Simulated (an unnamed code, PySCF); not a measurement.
Process, species as SMILES: O[Si](O)(O)Br + 4 [H][H] (H2) → Br (HBr) + 3 O (H2O) + [SiH4] (SiH4)
Geometries: B3LYP-D3(BJ)/def2-TZVP minima from the unnamed code, one conformer each, not searched for the lowest. Frequencies are from the unnamed code or PySCF.
Geometry of the first species:
```
Si
O 1 1.6237
H 2 0.9607 1 118.73
O 1 1.6237 2 109.65 3 66.22
H 4 0.9607 1 118.73 2 -173.34
O 1 1.6237 2 109.65 3 -173.34
H 6 0.9607 1 118.73 2 66.22
Br 1 2.2457 2 109.29 3 -53.56
```
Charge 0, spin multiplicity 1.

Wanted: energy of full hydrogenation (enthalpy at 298 K, with B3LYP-D3(BJ) rigid-rotor harmonic-oscillator terms), in kcal/mol. Correlated levels leave the core frozen unless marked. No spin-orbit coupling. Frozen are the shells of the preceding noble gas and the d and f shells that filled before the atom's block. No relativistic terms. CBS(X,Y): correlation extrapolated as X^-3; Hartree-Fock from the larger set. [CCSD(T)-MP2]/basis is that difference in the basis named.

RI-MP2/CBS(def2-TZVPPD,def2-QZVPPD)+[CCSD(T)-MP2]/def2-TZVPPD (unnamed code) gives 88.2 kcal/mol.

Task: Another calculation gave 89.2 kcal/mol. Which level was it?
(A) PBE-QIDH/def2-TZVPD (unnamed code)
(B) B3LYP/def2-TZVPD (unnamed code)
(C) SVWN5/def2-TZVPD (unnamed code)
(D) r2SCANh/def2-TZVPD (unnamed code)

Result: A, PBE-QIDH/def2-TZVPD (unnamed code). The others give 92.6 (r2SCANh), 82.4 (B3LYP), 85.9 (SVWN5) kcal/mol.
